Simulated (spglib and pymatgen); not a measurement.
Space group R-3m, hexagonal axes (No. 166); a = 3.7482 Å, b = 3.7482 Å, c = 28.1374 Å, α = 90.00°, β = 90.00°, γ = 120.00°

```
atom  site  symmetry       x       y       z
----  ----  --------  ------  ------  ------
Y       6c        3m  0.0000  0.0000  0.2162
Cl      6c        3m  0.0000  0.0000  0.3895
```

All Cl atoms are moved by 0.15 Å along [110], the rest is kept.

What space group results, and how do the sites split?

Monoclinic, point group 2 (order 2, from 12), Pearson symbol mS8. Sites in one of the equivalent settings:

Space group C2 (No. 5); a = 6.492 Å, b = 3.748 Å, c = 9.626 Å, α = 90.00°, β = 102.99°, γ = 90.00°

```csv
atom,site,symmetry,x,y,z
Y,4c,1,0.2162,0.0000,0.6487
Cl,4c,1,0.3895,0.0400,0.1686
```

Coordinates from mp-540884 of the Materials Project (computed, not measured). By spglib and pymatgen, symprec 0.01 Å.
